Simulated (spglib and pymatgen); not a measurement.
**Ti5P3 in Pnma**

Space group Pnma (No. 62); a = 9.780 Å, b = 7.403 Å, c = 6.490 Å, α = β = γ = 90.00°

```tsv
atom	site	symmetry	x	y	z
Ti	4c	.m.	0.2234	0.7500	0.1559
Ti	8d	1	0.4271	0.0451	0.3054
Ti	4c	.m.	0.2076	0.2500	0.1446
Ti	4c	.m.	0.0001	0.2500	0.5302
P	4c	.m.	0.0135	0.2500	0.9235
P	8d	1	0.1739	0.0091	0.4282
```

List all atoms of the conventional cell.

32 atoms, in fractional coordinates:

| atom | x | y | z |
|---|---|---|---|
| Ti | 0.2234 | 0.7500 | 0.1559 |
| Ti | 0.2766 | 0.2500 | 0.6559 |
| Ti | 0.7234 | 0.7500 | 0.3441 |
| Ti | 0.7766 | 0.2500 | 0.8441 |
| Ti | 0.0729 | 0.5451 | 0.8054 |
| Ti | 0.0729 | 0.9549 | 0.8054 |
| Ti | 0.4271 | 0.0451 | 0.3054 |
| Ti | 0.4271 | 0.4549 | 0.3054 |
| Ti | 0.5729 | 0.5451 | 0.6946 |
| Ti | 0.5729 | 0.9549 | 0.6946 |
| Ti | 0.9271 | 0.0451 | 0.1946 |
| Ti | 0.9271 | 0.4549 | 0.1946 |
| Ti | 0.2076 | 0.2500 | 0.1446 |
| Ti | 0.2924 | 0.7500 | 0.6446 |
| Ti | 0.7076 | 0.2500 | 0.3554 |
| Ti | 0.7924 | 0.7500 | 0.8554 |
| Ti | 0.0000 | 0.2500 | 0.5302 |
| Ti | 0.0000 | 0.7500 | 0.4698 |
| Ti | 0.5000 | 0.2500 | 0.9698 |
| Ti | 0.5000 | 0.7500 | 0.0302 |
| P | 0.0135 | 0.2500 | 0.9235 |
| P | 0.4865 | 0.7500 | 0.4235 |
| P | 0.5135 | 0.2500 | 0.5765 |
| P | 0.9865 | 0.7500 | 0.0765 |
| P | 0.1739 | 0.0091 | 0.4282 |
| P | 0.1739 | 0.4909 | 0.4282 |
| P | 0.3261 | 0.5091 | 0.9282 |
| P | 0.3261 | 0.9909 | 0.9282 |
| P | 0.6739 | 0.0091 | 0.0718 |
| P | 0.6739 | 0.4909 | 0.0718 |
| P | 0.8261 | 0.5091 | 0.5718 |
| P | 0.8261 | 0.9909 | 0.5718 |

Structure: Materials Project mp-680570, relaxed with DFT. Worked out with spglib and pymatgen to 0.01 Å.
